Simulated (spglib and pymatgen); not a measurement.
Mg$_{2}$NbN$_{3}$ in C2/c

Space group C2/c (No. 15); a = 9.521 Å, b = 6.172 Å, c = 5.723 Å, α = γ = 90.00°, β = 117.88°

| atom | site | symmetry | x | y | z |
|---|---|---|---|---|---|
| Mg | 8f | 1 | 0.1646 | 0.0805 | 0.0771 |
| Nb | 4e | 2 | 0.0000 | 0.4106 | 0.2500 |
| N | 4e | 2 | 0.0000 | 0.0974 | 0.2500 |
| N | 8f | 1 | 0.1579 | 0.4296 | 0.0747 |

**Question.** Do the factor-group analysis of the Γ-point phonons.

**Answer.** Point group 2/m, 12 atoms in the primitive cell, 36 modes. Γ = 8Ag + 10Bg + 8Au + 10Bu. Acoustic: Au + 2Bu. IR active: 7Au + 8Bu. Raman active: 8Ag + 10Bg. Silent: none. (Labels as in phonopy's character tables, standard setting.)

Coordinates from mp-1246788 of the Materials Project (computed, not measured). Analysis: spglib and pymatgen, 0.01 Å.
